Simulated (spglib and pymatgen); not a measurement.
This cell was written in a non-standard basis with a shifted origin.

```
CELL_PARAMETERS angstrom
      4.71941    -8.39651     0.31836
    -15.01894    -3.68717    -0.06456
      7.45102    -1.45494    -2.96213
ATOMIC_POSITIONS crystal
  Cl 0.67189 0.12772 0.92569
  Cl 0.90238 0.26446 0.23227
  Cl 0.10098 0.03283 0.06670
  Cl 0.16711 0.86220 0.19719
  Cl 0.36457 0.63250 0.03555
  Cl 0.83632 0.52800 0.28867
  Cl 0.37413 0.15996 0.48539
  Cl 0.60469 0.29749 0.79462
  Cl 0.13401 0.49497 0.72632
  Cl 0.57159 0.93026 0.32375
  Cl 0.63772 0.75963 0.45424
  Cl 0.06681 0.66474 0.59525
  Pd 0.10285 0.57617 0.15375
  Pd 0.63585 0.21629 0.36719
  Pd 0.13625 0.94939 0.63329
  Pd 0.90275 0.80967 0.32045
  Pd 0.60245 0.84307 0.88765
  Pd 0.83595 0.98279 0.20049
```

### Question
Determine the space group and list the independent atoms.

### Answer
Trigonal, point group -3, Pearson symbol hR18; the primitive cell holds 18 atoms. Sites, in one of the equivalent choices of origin:

Space group R-3, hexagonal axes (No. 148); a = 13.144 Å, b = 13.144 Å, c = 8.911 Å, α = 90.00°, β = 90.00°, γ = 120.00°

| atom | site | symmetry | x | y | z |
|---|---|---|---|---|---|
| Pd | 18f | 1 | 0.1668 | 0.0667 | 0.1533 |
| Cl | 18f | 1 | 0.0334 | 0.2643 | 0.0006 |
| Cl | 18f | 1 | 0.0992 | 0.1654 | 0.3020 |

Structure: Materials Project mp-29487, relaxed with DFT. Analysis: spglib and pymatgen, 0.01 Å.
